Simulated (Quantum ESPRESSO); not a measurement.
The steps of a band-structure calculation for Sr₃CdO₄ (P1, 8 atoms in the cell) with Quantum ESPRESSO.

Method of the run: LDA (PZ), GBRV 1.5 ultrasoft (LDA) pseudopotentials (plane waves; Quantum ESPRESSO).

Step 1 (scf):

```fortran
&CONTROL
   calculation = 'scf'
   outdir = './tmp/'
   pseudo_dir = './'
   tprnfor = .true.
   tstress = .true.
/
&SYSTEM
   ibrav = 0
   celldm(1) = 9.56651174
   nat = 8
   ntyp = 3
   ecutwfc = 40
   ecutrho = 200
   occupations = 'fixed'
   nbnd = 39
/
&ELECTRONS
   conv_thr = 1.0d-10
   mixing_beta = 0.3
/
ATOMIC_SPECIES
Sr    87.6200  sr_lda_v1.uspp.F.UPF
Cd   112.4140  cd_lda_v1.uspp.F.UPF
O     15.9990  o_lda_v1.2.uspp.F.UPF
ATOMIC_POSITIONS {angstrom}
Sr    2.53852033   -0.00737589    2.54820466
Sr    0.02189479    2.58286677    2.54238292
Sr    2.52654274    2.54944494   -0.01078287
Cd   -0.03720849    0.05832874    0.02903275
O     2.52940804    2.45596303    2.52424442
O     2.56839343   -0.03660607    0.00132634
O    -0.02682049    2.50756387    0.01223071
O     0.00402459    0.01457459    2.47811601
K_POINTS {automatic}
3 3 3  0 0 0
CELL_PARAMETERS {alat}
   1.00000000     0.00000000     0.00000000
   0.00000000     1.00000000     0.00000000
   0.00000000     0.00000000     1.00000000
```

Step 2 (bands):

```fortran
&CONTROL
   calculation = 'bands'
   outdir = './tmp/'
   pseudo_dir = './'
   verbosity = 'high'
/
&SYSTEM
   ibrav = 0
   celldm(1) = 9.56651174
   nat = 8
   ntyp = 3
   ecutwfc = 40
   ecutrho = 200
   occupations = 'fixed'
   nbnd = 43
/
&ELECTRONS
   conv_thr = 1.0d-10
   startingwfc = 'random'
   diago_thr_init = 1.0d-6
   diagonalization = 'cg'
/
ATOMIC_SPECIES
Sr    87.6200  sr_lda_v1.uspp.F.UPF
Cd   112.4140  cd_lda_v1.uspp.F.UPF
O     15.9990  o_lda_v1.2.uspp.F.UPF
ATOMIC_POSITIONS {angstrom}
Sr    2.53852033   -0.00737589    2.54820466
Sr    0.02189479    2.58286677    2.54238292
Sr    2.52654274    2.54944494   -0.01078287
Cd   -0.03720849    0.05832874    0.02903275
O     2.52940804    2.45596303    2.52424442
O     2.56839343   -0.03660607    0.00132634
O    -0.02682049    2.50756387    0.01223071
O     0.00402459    0.01457459    2.47811601
K_POINTS {crystal_b}
8
  0.00000000   0.00000000   0.00000000   6  ! G
  0.00000000   0.50000000   0.00000000   6  ! X
  0.50000000   0.50000000   0.00000000   9  ! M
  0.00000000   0.00000000   0.00000000  11  ! G
  0.50000000   0.50000000   0.50000000   9  ! R
  0.00000000   0.50000000   0.00000000   1  ! X
  0.50000000   0.50000000   0.00000000   6  ! M
  0.50000000   0.50000000   0.50000000   1  ! R
CELL_PARAMETERS {alat}
   1.00000000     0.00000000     0.00000000
   0.00000000     1.00000000     0.00000000
   0.00000000     0.00000000     1.00000000
```

Step 3 (bands.x):

```fortran
&BANDS
   outdir = './tmp/'
   filband = 'bands.dat'
   lsym = .false.
/
```

Output of bands (abridged):

```
     Atomic positions and unit cell read from directory:
     ./tmp/pwscf.save/
     G-vector sticks info
     --------------------
     sticks:   dense  smooth     PW     G-vecs:    dense   smooth      PW
     Sum        1457    1177    349                41851    29855    4945

     bravais-lattice index     =            0
     lattice parameter (alat)  =       9.5665  a.u.
     unit-cell volume          =     875.5094 (a.u.)^3
   [... lines left out ...]

     The potential is recalculated from file :
     ./tmp/pwscf.save/charge-density

     negative rho (up, down):  2.203E-01 0.000E+00

     Band Structure Calculation
     CG style diagonalization

     ethr =  1.00E-06,  avg # of iterations = 33.2

     End of band structure calculation

          k = 0.0000 0.0000 0.0000 (  3743 PWs)   bands (ev):

   -24.0781 -23.9110 -23.9012  -7.4522  -7.2906  -7.2812  -7.0076  -6.6994
    -6.6970  -6.5911  -6.1672  -6.1620  -6.1529  -5.8706  -5.8665  -5.8535
     1.0745   1.0771   1.0782   1.3662   1.3680   5.9634   5.9795   5.9851
     7.4787   7.4879   7.4964   7.5535   7.5593   7.5641   7.7592   7.7634
     7.7741   8.2923  11.7806  11.8065  11.8086  14.1283  15.3799  15.3945
    15.4049  16.1707  16.1863

          k = 0.0000 0.0833 0.0000 (  3775 PWs)   bands (ev):

   -24.0755 -23.9113 -23.9033  -7.5199  -7.3579  -7.3049  -7.0971  -6.6907
    -6.6905  -6.4534  -6.1695  -6.1646  -6.0625  -5.8763  -5.8723  -5.7718
     1.0751   1.0778   1.0787   1.3401   1.3665   5.9015   5.9747   5.9994
     7.3370   7.4753   7.4796   7.4914   7.5476   7.5529   7.6620   7.7514
     7.7536   8.5141  11.8018  11.8929  11.8946  14.1751  15.3059  15.3587
    15.3743  16.0115  16.2438

   [... 47 blocks of this kind left out ...]
```

Output of bands.x (abridged):

```
     Reading xml data from directory:

     ./tmp/pwscf.save/

     G-vector sticks info
     --------------------
     sticks:   dense  smooth     PW     G-vecs:    dense   smooth      PW
     Sum        1457    1177    349                41851    29855    4945

     negative rho (up, down):  2.203E-01 0.000E+00
     Reading collected, re-writing distributed wavefunctions
     high-symmetry point:  0.0000 0.0000 0.0000   x coordinate   0.0000
     high-symmetry point:  0.0000 0.5000 0.0000   x coordinate   0.5000
     high-symmetry point:  0.5000 0.5000 0.0000   x coordinate   1.0000
     high-symmetry point:  0.0000 0.0000 0.0000   x coordinate   1.7071
     high-symmetry point:  0.5000 0.5000 0.5000   x coordinate   2.5731
     high-symmetry point:  0.0000 0.5000 0.0000   x coordinate   3.2802
     high-symmetry point:  0.5000 0.5000 0.0000   x coordinate   3.2802
     high-symmetry point:  0.5000 0.5000 0.5000   x coordinate   3.7802

     Plottable bands (eV) written to file bands.dat.gnu
     Bands written to file bands.dat

   JOB DONE.
```

The gap along the path is 0.48 eV.

The starting cell comes from a database of computed structures (which also holds hypothetical and non-ambient phases and stackings), without a prior relaxation at this level. Its atoms were displaced at random from the sites of space group no. 221.
